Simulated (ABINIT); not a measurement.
## ABINIT run on HfZrFe4 (F-43m, 6 atoms in the cell): self-consistent single point

Computed with LDA (PW92), norm-conserving pseudopotentials (PseudoDojo nc-sr-04 LDA standard) (plane waves; ABINIT).

Input as run:

```
# HfZrFe4, PseudoDojo nc-sr-04 LDA standard
pp_dirpath "./"
pseudos "Zr.upf, Hf.upf, Fe.upf"
acell 4.9894161587 4.9894161587 4.9894161587 Angstrom
rprim
        -0.0000000000    0.7071067812    0.7071067812
         0.7071067812   -0.0000000000    0.7071067812
         0.7071067812    0.7071067812   -0.0000000000
natom 6
ntypat 3
znucl 40 72 26
typat 1 2 3 3 3 3
xcart
         3.3335241270    3.3335241270    3.3335241270
         0.0000000000    0.0000000000    0.0000000000
         4.9978860531    4.9978860531    8.3362104549
         4.9978860531    8.3362104549    4.9978860531
         8.3362104549    8.3362104549    8.3362104549
         8.3362104549    4.9978860531    4.9978860531
ecut 90 Ry
nsppol 2
spinat
      0 0 1
      0 0 1
      0 0 4
      0 0 4
      0 0 4
      0 0 4
occopt 3
tsmear 0.1 eV
nband 66
kptopt 1
ngkpt 4 4 4
nshiftk 1
shiftk 0 0 0
nstep 100
tolvrs 1.0e-12
prtwf 0
prtden 0
```

Output, abridged:

```
 Symmetries : space group F-4 3 m (#216); Bravais cF (face-center cubic)

 -outvars: echo values of preprocessed input variables --------
            acell      9.4286301029E+00  9.4286301029E+00  9.4286301029E+00 Bohr
             ecut      4.50000000E+01 Hartree
              ixc       -1012
         kptrlatt        4    0    0      0    4    0      0    0    4
          kptrlen      3.77145204E+01
            natom           6
            nband          66
            ngfft          60      60      60
             nkpt           8
           nspden           2
           nsppol           2
            nstep         100
             nsym          24
           ntypat           3
           occopt           3
            rprim     -0.0000000000E+00  7.0710678120E-01  7.0710678120E-01
                       7.0710678120E-01 -0.0000000000E+00  7.0710678120E-01
                       7.0710678120E-01  7.0710678120E-01 -0.0000000000E+00
          spgroup         216
           spinat      0.0000000000E+00  0.0000000000E+00  1.0000000000E+00
                       0.0000000000E+00  0.0000000000E+00  1.0000000000E+00
                       0.0000000000E+00  0.0000000000E+00  4.0000000000E+00
                       0.0000000000E+00  0.0000000000E+00  4.0000000000E+00
                       0.0000000000E+00  0.0000000000E+00  4.0000000000E+00
                       0.0000000000E+00  0.0000000000E+00  4.0000000000E+00
           tolvrs      1.00000000E-12
           tsmear      3.67493254E-03 Hartree
            typat      1  2  3  3  3  3
             xred      2.4999999890E-01  2.4999999890E-01  2.4999999890E-01
                      -1.0954402940E-09 -1.0954402940E-09 -1.0954402940E-09
                       6.2517999836E-01  6.2517999836E-01  1.2446000054E-01
                       6.2517999836E-01  1.2446000054E-01  6.2517999836E-01
                       6.2517999836E-01  6.2517999836E-01  6.2517999836E-01
                       1.2446000054E-01  6.2517999836E-01  6.2517999836E-01
            znucl       40.00000   72.00000   26.00000

== DATASET  1 ==================================================================

 Real(R)+Recip(G) space primitive vectors, cartesian coordinates (Bohr,Bohr^-1):
 R(1)=  0.0000000  6.6670483  6.6670483  G(1)= -0.0749957  0.0749957  0.0749957
 R(2)=  6.6670483  0.0000000  6.6670483  G(2)=  0.0749957 -0.0749957  0.0749957
 R(3)=  6.6670483  6.6670483  0.0000000  G(3)=  0.0749957  0.0749957 -0.0749957
 Unit cell volume ucvol=  5.9269436E+02 bohr^3
 Angles (23,13,12)=  6.00000000E+01  6.00000000E+01  6.00000000E+01 degrees

 getcut: wavevector=  0.0000  0.0000  0.0000  ngfft=  60  60  60
         ecut(hartree)=     45.000   => boxcut(ratio)=   2.10732

12 -1012 2 -1 1584                            pspcod,pspxc,lmax,lloc,mmax
     nproj     2     2     2     0

12 -1012 3 -1 1618                            pspcod,pspxc,lmax,lloc,mmax
     nproj     2     2     2     2

12 -1012 2 -1 1408                            pspcod,pspxc,lmax,lloc,mmax
     nproj     2     2     2     0

   8.92272934E+03                                ecore*ucvol(ha*bohr**3)

_setup2: Arith. and geom. avg. npw (full set) are    8544.891    8544.866
--- !BeginCycle
solver: {iscf: 7, nstep: 100, nline: 4, wfoptalg: 0, }
tolerances: {tolvrs: 1.00E-12, }
...

     iter   Etot(hartree)     deltaE(h) residm    vres2    magn
 ETOT  1  -607.20455368247    -6.07E+02 3.04E-01 1.04E+03 7.762
 ETOT  2  -605.41581470285     1.79E+00 3.07E-02 4.82E+04 5.428
 ETOT  3  -607.36791225417    -1.95E+00 1.40E-02 1.41E+04 5.912
 ETOT  4  -608.14582108559    -7.78E-01 6.28E-03 7.30E+02 6.388
 ETOT  5  -608.16742814321    -2.16E-02 4.18E-03 1.39E+02 6.244
 ETOT  6  -608.17332223900    -5.89E-03 1.14E-03 2.06E-01 6.202
   [... 11 lines left out ...]
 ETOT 18  -608.17342098031     2.79E-11 5.82E-04 4.10E-10 6.070
 ETOT 19  -608.17342098033    -2.05E-11 2.14E-04 4.56E-11 6.070
 ETOT 20  -608.17342098032     7.28E-12 4.12E-04 5.70E-12 6.070
 ETOT 21  -608.17342098033    -6.71E-12 1.45E-04 1.30E-11 6.069
 ETOT 22  -608.17342098033    -5.23E-12 2.68E-04 2.79E-13 6.069
 At SCF step   22       vres2   =  2.79E-13 < tolvrs=  1.00E-12 =>converged.

 Cartesian components of stress tensor (hartree/bohr^3)
  sigma(1 1)=  5.91614466E-04  sigma(3 2)=  0.00000000E+00
  sigma(2 2)=  5.91614466E-04  sigma(3 1)=  0.00000000E+00
  sigma(3 3)=  5.91614466E-04  sigma(2 1)=  0.00000000E+00

 Integrated electronic and magnetization densities in atomic spheres:
 Radius=ratsph(iatom), smearing ratsm=  0.0000. Diff(up-dn)=approximate z local magnetic moment.
 Atom    Radius    up_density   dn_density  Total(up+dn)  Diff(up-dn)
    1   2.00000     4.066238     4.287259      8.353497    -0.221020
    2   2.00000     4.096231     4.283963      8.380194    -0.187731
    3   2.00000     7.937018     6.152848     14.089865     1.784170
    4   2.00000     7.937018     6.152848     14.089865     1.784170
    5   2.00000     7.937018     6.152848     14.089865     1.784170
    6   2.00000     7.937018     6.152848     14.089865     1.784170
  Sum:             39.910540    33.182612     73.093152     6.727928
 Total magnetization (from the atomic spheres):             6.727928
 Total magnetization (exact up - dn):                       6.069500

 ----iterations are completed or convergence reached----

 reduced coordinates (array xred) for    6 atoms
       0.249999998905      0.249999998905      0.249999998905
      -0.000000001095     -0.000000001095     -0.000000001095
       0.625179998358      0.625179998358      0.124460000544
       0.625179998358      0.124460000544      0.625179998358
       0.625179998358      0.625179998358      0.625179998358
       0.124460000544      0.625179998358      0.625179998358
 cartesian forces (eV/Angstrom) at end:
    1     -0.00000000000000     0.00000000000000     0.00000000000000
    2     -0.00000000000000     0.00000000000000     0.00000000000000
    3     -0.02058739567169    -0.02058739567169     0.02058739567169
    4     -0.02058739567169     0.02058739567169    -0.02058739567169
    5      0.02058739567169     0.02058739567169     0.02058739567169
    6      0.02058739567169    -0.02058739567169    -0.02058739567169
   [... lines left out ...]
 Fermi (or HOMO) energy (hartree) =   0.44393   Average Vxc (hartree)=  -0.48797
   [... lines left out ...]
  -1.44758   -1.33951   -0.67759   -0.67759   -0.67759   -0.53597   -0.53597   -0.53597
   [... 6 lines left out ...]
      occupation numbers for kpt#   1
   1.00000    1.00000    1.00000    1.00000    1.00000    1.00000    1.00000    1.00000
   1.00000    1.00000    1.00000    1.00000    1.00000    1.00000    1.00000    1.00000
   1.00000    1.00000    1.00000    1.00000    1.00000    1.00000    1.00000    1.00000
   [... 6 lines left out ...]
 prteigrs : prtvol=0 or 1, do not print more k-points.

--- !EnergyTerms
comment             : Components of total free energy in Hartree
kinetic             :  2.57540801996714E+02
hartree             :  1.63161408785710E+02
xc                  : -9.42716958544666E+01
Ewald energy        : -3.97380749829945E+02
psp_core            :  1.50545203408197E+01
local_psp           : -5.31505435603917E+02
non_local_psp       : -2.07654059824877E+01
internal            : -6.08166556147573E+02
'-kT*entropy'       : -6.86483275864449E-03
total_energy        : -6.08173420980332E+02
total_energy_eV     : -1.65492404117452E+04
band_energy         : -5.66141625347158E+01
...

-Cartesian components of stress tensor (GPa)         [Pressure= -1.7406E+01 GPa]
- sigma(1 1)=  1.74058956E+01  sigma(3 2)=  0.00000000E+00
- sigma(2 2)=  1.74058956E+01  sigma(3 1)=  0.00000000E+00
- sigma(3 3)=  1.74058956E+01  sigma(2 1)=  0.00000000E+00

 Calculation completed.
```

The run converged in 22 iterations.

The starting cell comes from a database of computed structures (which also holds hypothetical and non-ambient phases and stackings), without a prior relaxation at this level. The magnetic order is the one reached from the typed start; others were not searched systematically. With a pressure of about -17 GPa the cell is away from its equilibrium volume at this level.

Cost on one core of a shared machine: roughly 10 min.
